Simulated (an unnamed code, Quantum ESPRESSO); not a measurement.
An unnamed-code input for a self-consistent single point of CaBr₂ (P1, 6 atoms in the cell) (DFT, PBEsol with spin-orbit coupling, plane waves, PAW files made with PBE):

Input for the unnamed code:
```yaml
crystal:
  lattice:
    - [6.808120, 0.000000, 0.000000]
    - [0.000000, 6.808120, 0.000000]
    - [0.000000, 0.000000, 4.379870]
  atoms:
    - { symbol: Ca, position_ang: [0.123874, 0.056031, 0.030388] }
    - { symbol: Ca, position_ang: [3.399151, 3.342821, 2.237373] }
    - { symbol: Br, position_ang: [5.442704, 1.349240, 2.270122] }
    - { symbol: Br, position_ang: [1.349744, 5.499878, 2.177733] }
    - { symbol: Br, position_ang: [2.096179, 2.017845, -0.105327] }
    - { symbol: Br, position_ang: [4.608655, 4.754485, -0.040479] }
basis:
  ecutwfc: 30.9 Ry
kpoints:
  mp_grid:
    grid: [2, 2, 3]
hamiltonian:
  xc: pbesol
  pseudopotentials:
    paw: { folder: ./paw }
    kind: paw_fr
magnetization:
  noncollinear: true
  spin_orbit: true
scf:
  occupations:
    method: fixed
output:
  forces: true
  eigenvalues: true
  stress: true
```

Q: Give the Quantum ESPRESSO input for the same structure, mesh, smearing and functional.

A: This is the input that was run; spellings and numerical settings could be chosen otherwise.

```fortran
&control
    calculation = 'scf'
    prefix = 'cabr2'
    outdir = './tmp/'
    pseudo_dir = './'
    verbosity = 'high'
    tprnfor = .true.
    tstress = .true.
/
&system
    ibrav = 0
    nat = 6
    ntyp = 2
    ecutwfc = 70
    occupations = 'fixed'
    nbnd = 64
    noncolin = .true.
    lspinorb = .true.
/
&electrons
    conv_thr = 1e-10
    mixing_beta = 0.3
/
ATOMIC_SPECIES
Ca    40.0780  Ca.upf
Br    79.9040  Br.upf
ATOMIC_POSITIONS crystal
Ca    0.0181950000    0.0082300000    0.0069380000
Ca    0.4992790000    0.4910050000    0.5108310000
Br    0.7994430000    0.1981810000    0.5183080000
Br    0.1982550000    0.8078410000    0.4972140000
Br    0.3078940000    0.2963880000   -0.0240480000
Br    0.6769350000    0.6983550000   -0.0092420000
K_POINTS automatic
2 2 3  0 0 0
CELL_PARAMETERS angstrom
   6.8081200000     0.0000000000     0.0000000000
   0.0000000000     6.8081200000     0.0000000000
   0.0000000000     0.0000000000     4.3798700000
```

Basis, cutoffs, solver keys and any potentials are the target program's own. This input uses DFT, PBEsol, spin-orbit coupling, plane waves, PseudoDojo fully relativistic norm-conserving (PBESOL) pseudopotentials.

The starting cell comes from a database of computed structures (which also holds hypothetical and non-ambient phases and stackings), without a prior relaxation at this level. Its atoms were displaced at random from the sites of space group no. 136.
